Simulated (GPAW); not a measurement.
Band structure of SrCaI4 (P1, 6 atoms in the cell).

```
SrCaI4
1.0
    7.28074     0.00000     0.00000
    0.00000     4.66211     0.00000
   -0.03196     0.00000     8.10929
Sr Ca I
1 1 4
Direct
  0.00132   0.00308   0.99831
  0.00124   0.50009   0.49820
  0.23815   0.99865   0.34718
  0.76100   0.00304   0.65275
  0.24960   0.50046   0.82449
  0.74868   0.49467   0.17907
```

Computed with PBEsol, GPAW PAW datasets PBEsol (made by gpaw-setup) (plane waves; GPAW).

Settings: mode = pw; ecut = 600 eV; xc = PBEsol; kpts = 2 3 2; mesh shift (steps) = 0 0 0; occupations.name = fermi-dirac; occupations.width = 0 eV; nbands = -6; convergence.density = 1e-05 e/electron; convergence.energy = 1e-05 eV/electron; convergence.bands = -4; symmetry.symmorphic = false; symmetry.tolerance = 0.0005; maxiter = 150.

The starting cell comes from a database of computed structures (which also holds hypothetical and non-ambient phases and stackings), without a prior relaxation at this level. Its atoms were displaced at random from the sites of space group no. 10. Spin-orbit coupling is off.

Problem. Predict the gap along the standard path and the places of the band edges.

Solution. The gap along the path is 3.63 eV, from Γ to D; the smallest direct gap on it is 3.66 eV. Another conduction valley lies within 0.1 eV, so the order of the valleys is not sure.

Levels in eV from the top of the valence band on the SCF mesh, bands 21 to 28:
| point | 21 | 22 | 23 | 24 | 25 | 26 | 27 | 28 |
|---|---|---|---|---|---|---|---|---|
| Γ | -0.77 | -0.22 | -0.21 | 0.00 | 3.66 | 4.00 | 4.57 | 4.60 |
| Y | -0.51 | -0.46 | -0.30 | -0.20 | 3.98 | 4.15 | 4.81 | 4.83 |
| H | -0.58 | -0.51 | -0.49 | -0.44 | 4.02 | 4.18 | 4.84 | 4.90 |
| C | -0.58 | -0.51 | -0.49 | -0.44 | 4.02 | 4.18 | 4.84 | 4.90 |
| E | -0.72 | -0.70 | -0.57 | -0.53 | 3.78 | 3.92 | 5.02 | 5.37 |
| M1 | -0.72 | -0.70 | -0.57 | -0.53 | 3.78 | 3.92 | 5.02 | 5.37 |
| A | -0.72 | -0.67 | -0.63 | -0.52 | 4.48 | 4.50 | 4.70 | 5.02 |
| X | -0.76 | -0.55 | -0.30 | -0.29 | 3.81 | 4.41 | 4.52 | 4.56 |
| D | -0.85 | -0.79 | -0.77 | -0.70 | 3.63 | 3.79 | 5.04 | 5.51 |
